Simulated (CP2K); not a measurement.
Worked example: self-consistent single point of AuBr (P1, 2 atoms in the cell) in CP2K

Computed with PBE, GPW, DZVP-MOLOPT-SR-GTH basis, GTH-PBE potentials (GTH_POTENTIALS) (CP2K 2026.2).

Input:

```
&GLOBAL
  PROJECT run
  RUN_TYPE ENERGY_FORCE
  PRINT_LEVEL LOW
&END GLOBAL
&FORCE_EVAL
  METHOD Quickstep
  STRESS_TENSOR ANALYTICAL
  &DFT
    BASIS_SET_FILE_NAME BASIS_MOLOPT
    POTENTIAL_FILE_NAME GTH_POTENTIALS
    &QS
      METHOD GPW
      EPS_DEFAULT 1E-11
    &END QS
    &MGRID
      CUTOFF 500
      REL_CUTOFF 50
      NGRIDS 5
    &END MGRID
    &SCF
      SCF_GUESS ATOMIC
      EPS_SCF 1E-6
      MAX_SCF 100
      ADDED_MOS 4
      &DIAGONALIZATION
        ALGORITHM STANDARD
      &END DIAGONALIZATION
      &MIXING
        METHOD BROYDEN_MIXING
        ALPHA 0.2
        NBUFFER 10
        BETA 1
      &END MIXING
      &SMEAR ON
        METHOD GAUSSIAN
        SIGMA [eV] 0.272
      &END SMEAR
    &END SCF
    &KPOINTS
      SCHEME MONKHORST-PACK 7 7 7
    &END KPOINTS
    &XC
      &XC_FUNCTIONAL PBE
      &END XC_FUNCTIONAL
    &END XC
    &PRINT
      &MO
        EIGENVALUES T
        OCCUPATION_NUMBERS T
        NDIGITS 8
        FILENAME mo
        &EACH
          QS_SCF 0
        &END EACH
        ADD_LAST NUMERIC
      &END MO
      &MULLIKEN OFF
      &END MULLIKEN
    &END PRINT
  &END DFT
  &SUBSYS
    &CELL
      ABC 4.06377400 4.06377472 4.06377431
      ALPHA_BETA_GAMMA 57.94066388 57.94066616 57.94065312
      PERIODIC XYZ
    &END CELL
    &COORD
      SCALED
      Au       0.78230100     0.75706500     0.75756500
      Br       0.21769900     0.24293500     0.24243500
    &END COORD
    &KIND Au
      BASIS_SET DZVP-MOLOPT-SR-GTH
      POTENTIAL GTH-PBE-q11
    &END KIND
    &KIND Br
      BASIS_SET DZVP-MOLOPT-SR-GTH
      POTENTIAL GTH-PBE-q7
    &END KIND
  &END SUBSYS
  &PRINT
    &FORCES ON
    &END FORCES
    &STRESS_TENSOR ON
    &END STRESS_TENSOR
  &END PRINT
&END FORCE_EVAL
```

Output (repeated stretches shortened):

```
 GLOBAL| Method name                                                        CP2K
 GLOBAL| Project name                                                        run
 GLOBAL| Run type                                                   ENERGY_FORCE

 TOTAL NUMBERS AND MAXIMUM NUMBERS

  Total number of            - Atomic kinds:                                   2
                             - Atoms:                                          2
                             - Shell sets:                                     2
                             - Shells:                                        12
                             - Primitive Cartesian functions:                  9
                             - Cartesian basis functions:                     44
                             - Spherical basis functions:                     38

  Maximum angular momentum of- Orbital basis functions:                        3
                             - Local part of the GTH pseudopotential:          0
                             - Non-local part of the GTH pseudopotential:      4

 SCF PARAMETERS         Density guess:                                    ATOMIC
                        max_scf:                                             100
                        max_diis:                                              4
                        eps_scf:                                        1.00E-06
                        eps_diis:                                       1.00E-01
                        eps_eigval:                                     1.00E-05
                        level_shift [a.u.]:                             0.000000
                        added MOs                                         4    0
                        Mixing method:                            BROYDEN_MIXING
                                                charge density mixing in g-space
                        Smear method:                                   GAUSSIAN
                        Smearing width (sigma) [a.u.]:                  1.00E-02
                        Accuracy threshold:                             1.00E-10
                        No outer SCF

 Extrapolation method: initial_guess

 Number of electrons:                                                         18
 Number of occupied orbitals:                                                  9
 Number of molecular orbitals:                                                13

 Number of orbital functions:                                                 38
 Number of independent orbital functions:                                     38

 SCF WAVEFUNCTION OPTIMIZATION

  Step     Update method      Time    Convergence         Total energy    Change
     1 NoMix/Diag. 0.20E+00      -     0.38158584       -46.7690259738 -4.68E+01
     2 Broy./Diag. 0.20E+00      -     0.02488071       -47.0486301632 -2.80E-01
     3 Broy./Diag. 0.20E+00      -     0.05542179       -46.8274902860  2.21E-01
     4 Broy./Diag. 0.20E+00      -     0.00546040       -46.6433316452  1.84E-01
     5 Broy./Diag. 0.20E+00      -     0.00342493       -46.6361942785  7.14E-03
     6 Broy./Diag. 0.20E+00      -     0.00080648       -46.6471169874 -1.09E-02
     7 Broy./Diag. 0.20E+00      -     0.00069175       -46.6463199684  7.97E-04
   [... 2 lines left out ...]
    10 Broy./Diag. 0.20E+00      -     0.00001403       -46.6437148042 -3.78E-04
    11 Broy./Diag. 0.20E+00      -     0.00001222       -46.6437551160 -4.03E-05
    12 Broy./Diag. 0.20E+00      -     0.00000327       -46.6437207582  3.44E-05
    13 Broy./Diag. 0.20E+00      -     0.00000132       -46.6437094734  1.13E-05
    14 Broy./Diag. 0.20E+00      -     0.00000024       -46.6437078347  1.64E-06

  *** SCF run converged in    14 steps ***

  Electronic density on regular grids:        -18.0000000000        0.0000000000
  Core density on regular grids:               17.9999999997       -0.0000000003
  Total charge density on r-space grids:       -0.0000000003
  Total charge density g-space grids:          -0.0000000003

  Overlap energy of the core charge distribution:               0.00000000625541
  Self energy of the core charge distribution:                -85.49862824577102
  Core Hamiltonian energy:                                     24.93600239959139
  Hartree energy:                                              21.81546360861495
  Exchange-correlation energy:                                 -7.89577592797616
  Smearing free energy correction:                             -0.00076967613840
  Fermi energy:                                                 0.21925008245056

  Total energy:                                               -46.64370783469271
  Total energy (extrapolated to sigma->0):                    -46.64332299662350

 ENERGY| Total FORCE_EVAL ( QS ) energy [hartree]            -46.643709046936571

 FORCES| Atomic forces [hartree/bohr]
 FORCES|   Atom     x               y               z               |f|
 FORCES|      1 -1.77223145E-02 -3.47359447E-03 -2.63391356E-03   1.82505833E-02
 FORCES|      2  1.77217046E-02  3.47207173E-03  2.63452984E-03   1.82497902E-02
 FORCES| Sum    -6.09912608E-07 -1.52273556E-06  6.16282188E-07
 FORCES| Total atomic force                                       1.75229013E-06

 STRESS| Analytical stress tensor [bar]
 STRESS|                        x                   y                   z
 STRESS|      x        8.18205115814E+04  -8.61875128854E+03  -5.43476320492E+03
 STRESS|      y       -8.61875128854E+03   8.92164044505E+04  -2.13660630131E+04
 STRESS|      z       -5.43476320492E+03  -2.13660630131E+04   1.04857339394E+05
 STRESS| 1/3 Trace                                             9.19647518086E+04
```

The run converged in 14 iterations.

The starting cell was generated: these elements placed on a structure prototype, without a prior relaxation; it need not be a known phase or ordering of this composition. Its atoms were displaced at random from the sites of space group no. 160. Values carry the incompleteness of an atom-centred basis. With a pressure of about 9 GPa the cell is away from its equilibrium volume at this level. The run gives no clean gap (levels at the Fermi energy touch, overlap or are partly filled at this smearing), which alone does not show that the compound is a metal.

Cost on one core of a shared machine: roughly 50 s.
